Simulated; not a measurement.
**How many bands does the GW gap of GaBPN (heterobilayer) need?**

Aim: see how the G0W0 gap of GaBPN (heterobilayer) on LDA moves with empty bands and screening cutoff, and what each rung costs.

Method: G0W0 on LDA, plane waves, PAW; PAW set soft_1.

## (1) Set-up

The cell holds 4 atoms: 1 Ga, 1 N, 1 B and 1 P. Its edges and angles: a = 3.169 Å, b = 3.169 Å, c = 29.900 Å, α = 90.0°, β = 90.0°, γ = 120.0°. Regions: layer 1 (GaN-hc), 2 atoms (1 Ga and 1 N); layer 2 (BP-hc), 2 atoms (1 B and 1 P). Vacuum lies along c.

The structure was relaxed with LDA. The runs that relaxed it are not among those shown. The Coulomb interaction is cut off across the vacuum.

## (2) 155 empty bands, screening to 41 eV

Now the one-shot GW correction: screening in the RPA, then the self-energy of the levels asked for. This step takes PAW set soft_1 files.

input.yaml reads:

```yaml
crystal:
  lattice:
    - [3.1688492383, 0.0, 0.0]
    - [-1.5844246192, 2.7443039411, 0.0]
    - [0.0, 0.0, 29.9]
  atoms:
    - { symbol: Ga, position: [0.3333333333, 0.6666666667, 0.445237691] }
    - { symbol: "N", position: [0.6666666667, 0.3333333333, 0.4442716352] }
    - { symbol: B, position: [0.0, 0.0, 0.5557283648] }
    - { symbol: P, position: [0.3333333333, 0.6666666667, 0.5544769974] }
  periodic: [true, true, false]
kpoints:
  mp_grid: { grid: [6, 6, 1] }
hamiltonian:
  xc: lda
  pseudopotentials: { kind: paw, paw: { folder: soft_1 }, xc_functional: pbe }
scf:
  occupations: { method: fixed }
gw:
  n_empty_bands: 155
  ecut_chi: 41
  qp_bands: [v2, c2]
  qp_kpoints: band_edges
  screening: { model: contour_deformation }
```

On the command line:

```console
dft run input.yaml --threads 4 --pin off --max-ram 17510MiB --backend cpu --events-out ev --progress --plain --runs-dir out
```

Numbers of over 12 decimals in the logs are rounded to 6 here.

Output:

```text
Engine: dft, x86_64-unknown-linux-gnu
Pseudopotentials: kind: paw
Pseudopotential: Ga, paw, valence charge 13, recommended cutoff 420 eV (normal), soft_1/Ga.paw
Pseudopotential: N, paw, valence charge 5, recommended cutoff 420 eV (normal), soft_1/N.paw
Pseudopotential: B, paw, valence charge 3, recommended cutoff 420 eV (normal), soft_1/B.paw
Pseudopotential: P, paw, valence charge 5, recommended cutoff 420 eV (normal), soft_1/P.paw
Functional definition: SPW92
  exchange = slater_x
  correlation = pw_c
Crystal: 4 atoms, lattice volume = 260.019 Å³
Basis set: ecut = 420 eV, 5019 PW (Γ)
Bands: 17, of which v1, the nominal top of the filled ones, is band 13 counted from 1 (12 counted from 0)
Symmetry: 6 space group operations
Space group: P3m1 (ITA 156), of the structure as read, at distance tolerance 6.4e-5 Å
k-points: 7 of 36 (time reversal used)
Non-local potential: Ga, projectors of the file, l = 0: 2, l = 1: 2, l = 2: 3, l = 3: 1
Non-local potential: N, projectors of the file, l = 0: 2, l = 1: 2, l = 2: 1
Non-local potential: B, projectors of the file, l = 0: 2, l = 1: 2, l = 2: 1
Non-local potential: P, projectors of the file, l = 0: 2, l = 1: 2, l = 2: 1
PAW form: soft (Blöchl's): semilocal exchange-correlation on the pseudo side does not see the compensation charge
PAW frozen core: Ga, regenerated for the run's functional, and the local potential with it (the file was generated under x = pbe(κ = 0.804, μ = 0.219515), c = pbe(β = 0.066725))
PAW frozen core: N, regenerated for the run's functional, and the local potential with it (the file was generated under x = pbe(κ = 0.804, μ = 0.219515), c = pbe(β = 0.066725))
PAW frozen core: B, regenerated for the run's functional, and the local potential with it (the file was generated under x = pbe(κ = 0.804, μ = 0.219515), c = pbe(β = 0.066725))
PAW frozen core: P, regenerated for the run's functional, and the local potential with it (the file was generated under x = pbe(κ = 0.804, μ = 0.219515), c = pbe(β = 0.066725))
PAW one-centre angular grid: Ga, 590 points (default); XC on 64 Gauss nodes
PAW one-centre angular grid: N, 110 points (default); XC on 64 Gauss nodes
PAW one-centre angular grid: B, 110 points (default); XC on 64 Gauss nodes
PAW one-centre angular grid: P, 110 points (default); XC on 64 Gauss nodes
Initial density: superposition of atomic densities (neutral atoms: chi_scale 0, normalization atom)
Initial wavefunctions: pseudopotential atomic-orbital guess
Functional: x = slater, c = lda
SCF iter   1: F=—  HF=-4960.326647 eV  |F-HF|=—  |Δ(HF+E_count)|=         —  Δρ=6.02e-2  dr2=1.18e1  ethr=3.10e-3  ⟨swp⟩=7.0  Hψ=747  notcnv=0  defer=13
preconditioner: auto → none  [insulator: Δε(μ)=0.186 eV  Ē_g=13.651 eV  n_scr=16 (ndim 8)  ℏωp=11.7 eV  f_vac=0.730  ε∞_Penn≈1.7]
SCF iter   2: F=—  HF=-4958.768617 eV  |F-HF|=—  |Δ(HF+E_count)|=    1.56e0  Δρ=5.99e-2  dr2=2.79e1  ethr=3.10e-3  ⟨swp⟩=5.1  Hψ=442  notcnv=0  defer=14  recentre
SCF iter   3: F=—  HF=-4958.533903 eV  |F-HF|=—  |Δ(HF+E_count)|=   2.35e-1  Δρ=2.77e-2  dr2=1.08e1  ethr=3.10e-3  ⟨swp⟩=5.3  Hψ=446  notcnv=0  defer=13
SCF iter   4: F=—  HF=-4957.056234 eV  |F-HF|=—  |Δ(HF+E_count)|=    1.48e0  Δρ=1.32e-2  dr2=1.05e0  ethr=3.10e-3  ⟨swp⟩=3.9  Hψ=288  notcnv=0  defer=13
SCF iter   5: F=—  HF=-4956.829310 eV  |F-HF|=—  |Δ(HF+E_count)|=   2.27e-1  Δρ=5.63e-3  dr2=1.24e-1  ethr=3.10e-3  ⟨swp⟩=3.3  Hψ=271  notcnv=0  defer=14
SCF iter   6: F=—  HF=-4956.801908 eV  |F-HF|=—  |Δ(HF+E_count)|=   2.74e-2  Δρ=2.97e-3  dr2=3.94e-2  ethr=4.77e-4  ⟨swp⟩=3.9  Hψ=247  notcnv=0  defer=14
SCF iter   7: F=—  HF=-4956.795396 eV  |F-HF|=—  |Δ(HF+E_count)|=   6.51e-3  Δρ=7.68e-4  dr2=6.22e-3  ethr=1.52e-4  ⟨swp⟩=3.0  Hψ=248  notcnv=0  defer=14
SCF iter   8: F=—  HF=-4956.794567 eV  |F-HF|=—  |Δ(HF+E_count)|=   8.29e-4  Δρ=3.73e-4  dr2=1.81e-3  ethr=2.39e-5  ⟨swp⟩=3.0  Hψ=202  notcnv=0  defer=14
SCF iter   9: F=—  HF=-4956.794279 eV  |F-HF|=—  |Δ(HF+E_count)|=   2.88e-4  Δρ=1.75e-4  dr2=4.97e-4  ethr=6.96e-6  ⟨swp⟩=2.6  Hψ=155  notcnv=0  defer=14
SCF iter  10: F=—  HF=-4956.794186 eV  |F-HF|=—  |Δ(HF+E_count)|=   9.33e-5  Δρ=3.26e-5  dr2=3.66e-6  ethr=1.91e-6  ⟨swp⟩=2.9  Hψ=197  notcnv=0  defer=14
SCF iter  11: F=—  HF=-4956.794186 eV  |F-HF|=—  |Δ(HF+E_count)|=   2.40e-7  Δρ=1.36e-5  dr2=8.59e-7  ethr=1.41e-8  ⟨swp⟩=3.6  Hψ=290  notcnv=0  defer=12
SCF iter  12: F=—  HF=-4956.794186 eV  |F-HF|=—  |Δ(HF+E_count)|=   2.46e-8  Δρ=9.62e-6  dr2=1.03e-6  ethr=3.30e-9  ⟨swp⟩=2.9  Hψ=241  notcnv=0  defer=12
SCF iter  13: F=-4956.794186 eV  HF=-4956.794186 eV  |F-HF|=4.77e-8  |Δ(HF+E_count)|=   2.20e-7  Δρ=2.46e-6  dr2=5.20e-8  ethr=3.85e-10  ⟨swp⟩=10.7  Hψ=771  notcnv=0
SCF 1 converged in 13 iterations: F = -4956.794186 eV  dr2 = 5.20e-8
  greatest PAW one-centre occupation: 0.996 electrons in one spin orbital (limit 2), on the Ga atom at site 0 (counted from 0), in its partial waves of l = 2
NSCF: frozen V_eff on 7 k-points
G₀W₀ screening: q 1/7
[... further progress lines ...]
SCF converged after 13 iterations
Free energy (F): -4956.794186 eV
Harris-Foulkes:  -4956.794186 eV  (|F-HF|=4.77e-8)
Internal energy: -4956.794186 eV  (E = F + TS)
E sigma→0 (E₀):  -4956.794186 eV
Fermi energy:    -5.618848 eV
--- Per-component energies (eV) ---
  E_band       = -367.713825
  E_kinetic    = 358.942438
  E_local      = -42079.988329  (includes V_loc(G=0)·N_el)
  E_nonlocal   = -10.142608
  E_hartree    = 21020.175634
  E_xc         = -225.256238
  E_vxc        = -229.222103  (∫ρ·V_xc dr)
  E_paw        = -2638.869731  (= ΣΔE_a)
  E_vpaw       = -447.660551  (= ΣTr[D̂ρ^β])
  E_aug_tail   = 0.000598  (compensation charges beyond the density's cutoff)
  E_ewald      = 18616.372339
  E_core_change = 1.971711  (= ΣΔE_core)
  E_smearing   = -0.000000  (= −TS)
  E_closure    = -0.000000  (closes the sum)
  Σ components = -4956.794186   (vs F -4956.794186, Δ=0.00e0)
--- Band table (eV; the first three rows and the last of 7) ---
  k-point 0: bands = [... 9 lower, -7.1309, -7.1309, -5.8044, -5.8044, -3.0623, -1.0796, -0.7602, -0.7602]
  k-point 1: bands = [... 9 lower, -7.8325, -7.6867, -7.4249, -6.3460, -1.9446, -1.3908 (-1.3907°), -0.5687, 0.2871]
  k-point 2: bands = [... 9 lower, -8.8060, -8.2970, -7.2836, -6.4318, -2.3728, -2.0765, -0.4648, -0.0958]
  k-point 6: bands = [... 9 lower, -11.2921, -10.0297, -5.6953, -5.6188, -4.7301, -0.4269, 0.7754, 1.6701]
  ° read free of the cell's end (the report's vacuum.weakly_bound_levels)
--- G₀W₀: contour deformation, 6 samples at zero and on the imaginary axis and 2 off it, 36 q-points, 155 empty bands' worth ---
  eigenvalues of the whole cell's RPA ε∞ on this k-mesh (on a slab, of 1 + 4πα/V) = 1.1719, 6.0054, 6.0054; static W/v taken at q = 0 is 0.381988
  gw.qp_kpoints: band_edges: 6 of 7 stored k-points solved, in 1 pass; an edge of the gap read off the rows below is read off those points alone
    valence top: of the k-points left out ik 4 came nearest to being solved in a further pass, in band 13 (counted from 1, as in the quasiparticle table): it holds the edge there only if its correction is more favourable than any solved in that band by at least 1.134 eV; those differ by 0.062 eV
    conduction bottom: of the k-points left out ik 4 came nearest to being solved in a further pass, in band 15 (counted from 1, as in the quasiparticle table): it holds the edge there only if its correction is more favourable than any solved in that band by at least 3.740 eV; those differ by 0.514 eV
  `?` marks the rows in doubt; gw_qp.tsv's column doubts and the gw_qp event give each row's grounds
    ik  band        ε_KS         Σx   Σc(E_QP)       V_xc       Z   E_QP_lin       E_QP  E_QP is
     0    12     -5.8044   -24.8802     3.6408   -21.1967  0.6615    -5.8472    -5.8471  root
     0    13     -5.8044   -24.8802     3.6408   -21.1967  0.6615    -5.8472    -5.8471  root
     0    14     -3.0623    -9.0166    -3.6569   -13.3496  0.6994    -2.2972    -2.3862  root
     0    15     -1.0796    -2.7452    -2.5106    -5.5491  0.7522    -0.7763    -0.7862  root
     1    12     -7.4249   -18.7528     3.6015   -15.0233  0.6090    -7.5550    -7.5528  root
     1    13     -6.3460   -24.1326     3.7397   -20.3470  0.6553    -6.3921    -6.3919  root
     1    14     -1.9446    -8.2801    -3.6409   -12.6018  0.6872    -1.1717    -1.2638  root
     1    15     -1.3908    -7.7498    -4.5608   -13.1180  0.6659    -0.3768    -0.5834  root ?
     2    12     -7.2836   -22.9068     3.9435   -18.9344  0.6420    -7.3125    -7.3124  root
     2    13     -6.4318   -18.7923     3.3213   -15.3664  0.6325    -6.5379    -6.5365  root
     2    14     -2.3728    -7.6347    -4.3762   -12.7527  0.6559    -1.4940    -1.6310  root ?
     2    15     -2.0765    -7.2302    -4.4429   -12.3692  0.6387    -1.2811    -1.3803  root
     3    12     -6.7920   -14.3387     1.6930   -12.6367  0.6372    -6.8010    -6.8009  root
     3    13     -6.0235   -19.1963     3.1800   -15.9324  0.6419    -6.1081    -6.1074  root
     3    14     -4.0549    -8.4080    -3.1090   -12.1223  0.6618    -3.3846    -3.4496  root
     3    15     -2.5918    -7.8143    -4.3833   -12.9615  0.6678    -1.6677    -1.8280  root ?
     5    12     -7.0726   -14.5467     1.9031   -12.5998  0.6358    -7.1165    -7.1163  root
     5    13     -5.8341   -19.4757     3.1729   -16.2485  0.6447    -5.8887    -5.8885  root
     5    14     -3.5836    -7.8813    -3.5491   -12.0678  0.6518    -2.8673    -2.9463  root
     5    15     -0.7946    -7.0358    -4.5435   -12.3565  0.6571     0.1314    -0.0174  root ?
     6    12     -5.6953   -13.8043     0.8113   -13.0626  0.6626    -5.6261    -5.6256  root
     6    13     -5.6188   -21.0177     3.6317   -17.3112  0.6434    -5.6942    -5.6936  root
     6    14     -4.7301    -7.7224    -3.0830   -11.4295  0.6602    -4.0324    -4.1060  root
     6    15     -0.4269    -6.1575    -4.3459   -11.2646  0.6770     0.4684     0.3344  root ?
```

It took 13 s on 4 threads of Intel Xeon 6975P-C (Granite Rapids), shared host; peak memory 1.3 GiB.

This step gave:

```yaml
bands_summed: 168
plane_waves_in_the_screening_matrix: 169
q_points_in_the_mesh: 36
g0w0_gap_on_the_mesh: 1.520 eV
k_of_the_valence_top: 0.3333, 0.3333, 0
k_of_the_conduction_bottom: 0.3333, 0.3333, 0
starting_gap_on_the_mesh: 0.8888 eV
z_at_the_valence_top: 0.6626
z_at_the_conduction_bottom: 0.6602
least_direct_g0w0_gap_on_the_computed_points: 1.520 eV
```

The gap on the mesh goes from 0.89 eV to 1.52 eV, a correction of +0.63 eV, though a band edge has moved to another state.

## (3) 383 empty bands, screening to 75 eV

Another rung: the empty bands reach about as high as the screening cutoff, so the two stay in balance.

input.yaml, as its differences from that of step 2:

```diff
@@ -18,5 +18,6 @@
   occupations: { method: fixed }
+  convergence: { dr2_threshold: 1.0e-10 }
 gw:
-  n_empty_bands: 155
-  ecut_chi: 41
+  n_empty_bands: 383
+  ecut_chi: 75.0
   qp_bands: [v2, c2]
```

Output:

```text
[...]
Crystal: 4 atoms, lattice volume = 260.019 Å³
Basis set: ecut = 420 eV, 5019 PW (Γ)
Bands: 17, of which v1, the nominal top of the filled ones, is band 13 counted from 1 (12 counted from 0)
[... 1 set-up line left out ...]
[...]
k-points: 7 of 36 (time reversal used)
[...]
SCF iter   1: F=—  HF=-4960.326647 eV  |F-HF|=—  |Δ(HF+E_count)|=         —  Δρ=6.02e-2  dr2=1.18e1  ethr=3.10e-3  ⟨swp⟩=7.0  Hψ=747  notcnv=0  defer=13
[...]
SCF iter  16: F=-4956.794186 eV  HF=-4956.794186 eV  |F-HF|=9.09e-12  |Δ(HF+E_count)|=  5.37e-11  Δρ=7.34e-8  dr2=1.27e-11  ethr=1.00e-12  ⟨swp⟩=10.9  Hψ=648  notcnv=0
SCF 1 converged in 16 iterations: F = -4956.794186 eV  dr2 = 1.27e-11
[...]
NSCF: frozen V_eff on 7 k-points
G₀W₀ screening: q 1/7
[... further progress lines ...]
SCF converged after 16 iterations
Free energy (F): -4956.794186 eV
[...]
Internal energy: -4956.794186 eV  (E = F + TS)
E sigma→0 (E₀):  -4956.794186 eV
Fermi energy:    -5.618913 eV
[...]
--- Band table (eV; the first three rows and the last of 7) ---
  k-point 0: bands = [... 9 lower, -7.1306, -7.1306, -5.8045, -5.8045, -3.0624, -1.0794, -0.7599, -0.7599]
  k-point 1: bands = [... 9 lower, -7.8322, -7.6868, -7.4249, -6.3461, -1.9446, -1.3905 (-1.3905°), -0.5686, 0.2871]
  k-point 2: bands = [... 9 lower, -8.8056, -8.2968, -7.2837, -6.4318, -2.3725, -2.0762, -0.4648, -0.0959]
  k-point 6: bands = [... 9 lower, -11.2922, -10.0298, -5.6951, -5.6189, -4.7298, -0.4269, 0.7756, 1.6701]
  ° read free of the cell's end (the report's vacuum.weakly_bound_levels)
[...]
0    12     -5.8045   -24.8801     3.4385   -21.1967  0.6569    -6.0561    -6.0494  root
     0    13     -5.8045   -24.8801     3.4385   -21.1967  0.6569    -6.0561    -6.0494  root
     0    14     -3.0624    -9.0167    -3.7045   -13.3497  0.6954    -2.3672    -2.4338  root
     0    15     -1.0794    -2.7452    -2.5781    -5.5492  0.7370    -0.8492    -0.8536  root
     1    12     -7.4249   -18.7525     3.4442   -15.0232  0.5982    -7.7127    -7.7101  root ?
     1    13     -6.3461   -24.1325     3.5291   -20.3470  0.6517    -6.6102    -6.6025  root
     1    14     -1.9446    -8.2804    -3.7288   -12.6020  0.6835    -1.2946    -1.3517  root
     1    15     -1.3905    -7.7496    -4.6887   -13.1179  0.6581    -0.6277    -0.7110  root
     2    12     -7.2837   -22.9067     3.7146   -18.9344  0.6379    -7.5479    -7.5414  root
[...]
6    12     -5.6951   -13.8043     0.5783   -13.0626  0.6569    -5.8611    -5.8584  root
     6    13     -5.6189   -21.0176     3.4694   -17.3112  0.6368    -5.8624    -5.8560  root
     6    14     -4.7298    -7.7223    -3.2885   -11.4295  0.6551    -4.2876    -4.3111  root
     6    15     -0.4269    -6.1575    -4.4974   -11.2646  0.6743     0.2451     0.1828  root
```

Elapsed: 52 s, on 4 threads; peak memory 3.1 GiB; 3.2 min of CPU time.

This step gave:

```
bands summed                                 : 396
plane waves in the screening matrix          : 379
q-points in the mesh                         : 36
G0W0 gap on the mesh                         : 1.545 eV
k of the valence top                         : 0.3333, 0.3333, 0
k of the conduction bottom                   : 0.3333, 0.3333, 0
starting gap on the mesh                     : 0.8891 eV
Z at the valence top                         : 0.6368
Z at the conduction bottom                   : 0.6551
least direct G0W0 gap on the computed points : 1.545 eV
```

Against the run with 6×6×1 mesh, 155 empty bands, screening to 41 eV, PAW set soft_1 files, the gap moves by +0.03 eV.

## (4) Convergence and cost

Times are wall times on 4 threads of Intel Xeon 6975P-C (Granite Rapids), shared host, good to a factor of about two.

| mesh | files | frequency | bands summed | cutoff (eV) | start (eV) | G0W0 (eV) | time | host memory (GiB) |
| --- | --- | --- | --- | --- | --- | --- | --- | --- |
| 6×6×1 | PAW set soft_1 | contour deformation | 168 | 41 | 0.889 | 1.520 | 13 s | 1.3 |
| 6×6×1 | PAW set soft_1 | contour deformation | 396 | 75 | 0.889 | 1.545 | 52 s | 3.1 |

How the two edges are built up, in eV (the quasiparticle level is the starting level plus Σx plus Σc less Vxc):

| run | edge | start | Σx | Σc | Vxc | Z | QP |
| --- | --- | --- | --- | --- | --- | --- | --- |
| 168 bands | valence top | -5.70 | -13.80 | 0.81 | -13.06 | 0.66 | -5.63 |
| 168 bands | conduction bottom | -4.73 | -7.72 | -3.08 | -11.43 | 0.66 | -4.11 |
| 396 bands | valence top | -5.62 | -21.02 | 3.47 | -17.31 | 0.64 | -5.86 |
| 396 bands | conduction bottom | -4.73 | -7.72 | -3.29 | -11.43 | 0.66 | -4.31 |

 Where G0W0 reorders the edges (168 bands), the two states listed lie further apart at the start than the starting gap.

## (5) Results

```json
{
 "168 bands, 41 eV": "1.520 eV",
 "396 bands, 75 eV": "1.545 eV",
 "mesh and start": "6×6×1, LDA"
}
```

What this shows: From 168 to 396 bands the gap moves by +0.03 eV while the time grows 3.9-fold. The states at the edges change along the series or lie close to crossing, so no limit is drawn from it. The mesh in the plane is coarse for a sheet; gap and any exciton binding can still move on denser ones. The many-body steps are scalar-relativistic: spin-orbit coupling is not in them.

[Paths, hosts, dates, memory and timing lines, banners, echoed tables and standing remarks are left out of the program output.]

[Logs are printed without paths, hosts, clocks, repeated set-up lines and the standing remarks that a program may print on its own settings, such as how far it seeks lower states.]

[Runs of the session that timed out or met a known fault of the program may be left out.]

[Cells called generated may have been cut or substituted from an entry of the Crystallography Open Database or the Materials Project.]

[Hosts, paths, dates, database ids (printed as entryN), source tags and the programs' standing remarks are cut or masked in the printed files.]
